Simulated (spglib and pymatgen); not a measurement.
Space group Pmn2₁ (No. 31); a = 6.6102 Å, b = 5.6358 Å, c = 4.4803 Å, α = β = γ = 90.00°

| atom | site | symmetry | x | y | z |
|---|---|---|---|---|---|
| Mn | 4b | 1 | 0.2218 | 0.6551 | 0.3945 |
| Mn | 2a | m.. | 0.0000 | 0.2180 | 0.4008 |
| Si | 2a | m.. | 0.5000 | 0.1348 | 0.4458 |
| N | 4b | 1 | 0.2863 | 0.3072 | 0.3746 |
| N | 2a | m.. | 0.0000 | 0.1674 | 0.8605 |
| N | 2a | m.. | 0.0000 | 0.8764 | 0.3397 |

Q: Decompose the zone-centre vibrations into irreducible representations and say which are IR or Raman active.

A: Point group mm2, 16 atoms in the primitive cell, 48 modes. Γ = 14A1 + 10A2 + 10B1 + 14B2. Acoustic: A1 + B1 + B2. IR active: 13A1 + 9B1 + 13B2. Raman active: 13A1 + 10A2 + 9B1 + 13B2. Silent: none. (Labels as in phonopy's character tables, standard setting.)

Coordinates from mp-1245396 of the Materials Project (computed, not measured). Analysis: spglib and pymatgen, 0.01 Å.
